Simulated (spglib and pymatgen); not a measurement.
Simulated powder pattern, Co Kα, λ = 1.79026 Å (kinematic, ideal powder, no thermal factors, no anomalous dispersion; the 14 strongest lines at most, above 1 %, up to 2θ = 90°):

```csv
2θ (°),I/Imax (%)
29.91,59
34.67,83
38.92,28
42.81,24
49.84,53
59.22,100
62.14,19
64.98,9.8
67.76,13
80.99,18
83.56,22
86.11,5.9
88.66,3.0
```

Question: Which structure gives this pattern?
(A) K2Pt, Fm-3m (No. 225), a = b = c = 7.5629 Å, α = β = γ = 90.00°
(B) As2Pt, Pa-3 (No. 205), a = b = c = 6.0084 Å, α = β = γ = 90.00°
(C) AlAs, F-43m (No. 216), a = b = c = 5.6758 Å, α = β = γ = 90.00°
(D) PtS2, P-3m1 (No. 164), a = b = 3.5487 Å, c = 5.5971 Å, α = β = 90.00°, γ = 120.00°

Answer: B, As2Pt, Pa-3 (No. 205), a = b = c = 6.0084 Å, α = β = γ = 90.00°

Other candidates: PtS2, DFT-relaxed, Materials Project mp-762; K2Pt, DFT-relaxed, Materials Project mp-1062676; AlAs, DFT-relaxed, Materials Project mp-2172.

The structure is the DFT-relaxed one (GGA, GGA+U or r2SCAN) of Materials Project entry mp-2513. (spglib and pymatgen; tolerance 0.01 Å.)
